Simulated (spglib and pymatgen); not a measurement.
# KDy2Cl7 structure problem

Space group P2₁/c (No. 14); a = 6.9073 Å, b = 12.5731 Å, c = 12.8252 Å, α = γ = 90.00°, β = 90.54°

```
atom  site  symmetry       x       y       z
----  ----  --------  ------  ------  ------
K       4e         1  0.2876  0.7941  0.0353
Dy      4e         1  0.2233  0.1607  0.2477
Dy      4e         1  0.2740  0.4635  0.2374
Cl      4e         1  0.2489  0.3148  0.3965
Cl      4e         1  0.4953  0.2974  0.1748
Cl      4e         1  0.0088  0.3229  0.1711
Cl      4e         1  0.4793  0.0745  0.3825
Cl      4e         1  0.0411  0.5900  0.1182
Cl      4e         1  0.4409  0.0272  0.1306
Cl      4e         1  0.0419  0.5591  0.3744
```

Primitive lattice vectors (Å):
```
 6.9073   0.0000   0.0000
 0.0000  12.5731   0.0000
-0.1216   0.0000  12.8246
```

Question: Compute the reciprocal basis b1, b2, b3 (a_i·b_j = 2π δ_ij).

Answer: rows in 1/Å:
```
0.9096  0.0000  0.0086
0.0000  0.4997  0.0000
0.0000  0.0000  0.4899
```

Zone volume 0.2227 Å⁻³.

Question: Reduce the Γ-centred 8×4×4 Monkhorst–Pack mesh by symmetry and time reversal: how many points are left?

Answer: 54 of 128.

Structure: Materials Project mp-540942, relaxed with DFT. By spglib and pymatgen, symprec 0.01 Å.
